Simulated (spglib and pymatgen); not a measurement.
```cif
data_Cu2In4Li2Te8
_chemical_formula_sum 'Li2 In4 Cu2 Te8'
_space_group_name_H-M_alt 'I-4'
_space_group_IT_number 82
_space_group_name_Hall 'I -4'
_cell_length_a 6.37858
_cell_length_b 6.37858
_cell_length_c 12.73704
_cell_angle_alpha 90.000
_cell_angle_beta 90.000
_cell_angle_gamma 90.000
loop_
_atom_site_label
_atom_site_type_symbol
_atom_site_symmetry_multiplicity
_atom_site_Wyckoff_symbol
_atom_site_fract_x
_atom_site_fract_y
_atom_site_fract_z
_atom_site_occupancy
Li1 Li 2 a 0.00000 0.00000 0.00000 1
In1 In 2 c 0.00000 0.50000 0.25000 1
In2 In 2 b 0.00000 0.00000 0.50000 1
Cu1 Cu 2 d 0.50000 0.00000 0.25000 1
Te1 Te 8 g 0.27313 0.24076 0.37089 1
```

Task: Describe the stacking of atomic layers parallel to (001) and the surface mesh of an ideal cut.

Result: Surface mesh 6.379 Å × 6.379 Å, angle 90.0°, area 40.69 Å². The stacking repeats (up to a lateral shift) every 6.369 Å. Layers (atoms within 0.1 Å grouped), per mesh:

```json
[
 {"layer": "1", "height (Å)": "0.00", "atoms": "In Li", "gap to next (Å)": "1.64"},
 {"layer": "2", "height (Å)": "1.64", "atoms": "Te2", "gap to next (Å)": "1.54"},
 {"layer": "3", "height (Å)": "3.18", "atoms": "Cu In", "gap to next (Å)": "1.54"},
 {"layer": "4", "height (Å)": "4.72", "atoms": "Te2", "gap to next (Å)": "1.64"}
]
```

Coordinates from mp-1222542 of the Materials Project (computed, not measured). Analysis: spglib and pymatgen, 0.01 Å.
